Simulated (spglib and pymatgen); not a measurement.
Space group P4/nmm, origin choice 1 (No. 129); a = b = 3.6835 Å, c = 9.1348 Å, α = β = γ = 90.00°

```
atom  site  symmetry       x       y       z
----  ----  --------  ------  ------  ------
Yb      2c       4mm  0.5000  0.0000  0.1459
Br      2c       4mm  0.0000  0.5000  0.3321
O       2a      -4m2  0.0000  0.0000  0.0000
```

Problem. Decompose the zone-centre vibrations into irreducible representations and say which are IR or Raman active.

Solution. Point group 4/mmm, 6 atoms in the primitive cell, 18 modes. Γ = 2A1g + B1g + 3Eg + 3A2u + 3Eu. Acoustic: A2u + Eu. IR active: 2A2u + 2Eu. Raman active: 2A1g + B1g + 3Eg. Silent: none. (Labels as in phonopy's character tables, standard setting.)

Coordinates from mp-601693 of the Materials Project (computed, not measured). Worked out with spglib and pymatgen to 0.01 Å.
